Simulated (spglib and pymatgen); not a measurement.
## TmCuSe2: one structure

An unreduced description of a crystal follows.

```
CELL_PARAMETERS angstrom
     -6.05492     3.49581     6.35245
      4.03661     0.00000    -6.35245
      0.00000     0.00000    -6.35245
ATOMIC_POSITIONS crystal
  Cu 0.38614 0.10626 0.98171
  Se 0.38614 0.10626 0.60004
  Se 0.71947 0.10626 0.42937
  Tm 0.05280 0.10626 0.03325
```

Question: What is the symmetry of this crystal? Give space group, standard cell and sites.

Answer: Trigonal, point group 3m, Pearson symbol hP4; the primitive cell holds 4 atoms. Sites, in one of the equivalent choices of origin:

Space group P3m1 (No. 156); a = b = 4.0366 Å, c = 6.3525 Å, α = β = 90.00°, γ = 120.00°

```tsv
atom	site	symmetry	x	y	z
Tm	1a	3m.	0.0000	0.0000	0.7997
Cu	1c	3m.	0.6667	0.3333	0.1846
Se	1b	3m.	0.3333	0.6667	0.0703
Se	1c	3m.	0.6667	0.3333	0.5663
```

Structure: Materials Project mp-36209, relaxed with DFT. Worked out with spglib and pymatgen to 0.01 Å.
